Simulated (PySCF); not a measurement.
Ge(Me)2 (C₂H₆Ge), SMILES [CH3][Ge][CH3] (connectivity only; charge and spin as stated), neutral, multiplicity 1. Atoms are numbered in the order given.

```xyz
9

Ge     0.0000     0.0000     0.5217
C     -1.4876    -0.0107    -0.8357
H     -1.5733     1.0395    -1.2018
H     -1.2623    -0.6390    -1.7232
H     -2.4684    -0.2971    -0.4083
C      1.4876     0.0107    -0.8357
H      1.5733    -1.0395    -1.2018
H      1.2623     0.6390    -1.7232
H      2.4684     0.2971    -0.4083
```

Geometry: PBE-D3(BJ)/def2-SVP.

Method: PBE-D3(BJ)/def2-SVP run with PySCF.

Frequencies are harmonic and unscaled.

Computed vibrational spectrum:
```
mode  ν (cm⁻¹)  IR (km/mol)  Raman (Å⁴/amu)  depolarisation  moving atoms (share of kinetic energy)
----  --------  -----------  --------------  --------------  --------------------------------------
1           89          0.2             0.1            0.75                                  H 91 %
2          101          0.1             0.6            0.58                                  H 98 %
3          215          2.1             2.5            0.74                 C 50 %, H 38 %, Ge 12 %
4          485         15.9             3.4            0.75                          H 62 %, C 30 %
5          512         21.3            14.2            0.18                 C 53 %, H 35 %, Ge 12 %
6          545         35.7            12.5            0.75                 C 45 %, H 44 %, Ge 11 %
7          583          9.6             8.5            0.28                          H 68 %, C 28 %
8          676          4.5             0.1            0.75                          H 85 %, C 14 %
9          792         28.6             4.3            0.54                          H 74 %, C 24 %
10        1153          8.7             0.4            0.75                          H 81 %, C 19 %
11        1164         17.5             0.9            0.43                          H 82 %, C 18 %
12        1351          5.2             8.9            0.75                                  H 95 %
13        1356          2.2            32.8            0.72                                  H 96 %
14        1375          0.9            24.4            0.75                                  H 94 %
15        1380         20.4             1.1            0.75                                  H 95 %
16        2939          2.7             6.9            0.75                                  H 97 %
17        2941          2.9           279.0            0.00                                  H 97 %
18        3031          3.8            73.8            0.47                           H 91 %, C 9 %
19        3035         17.5            67.5            0.75                           H 91 %, C 9 %
20        3083         12.2            39.8            0.75                          H 90 %, C 10 %
21        3083          2.6           141.6            0.72                          H 90 %, C 10 %
```
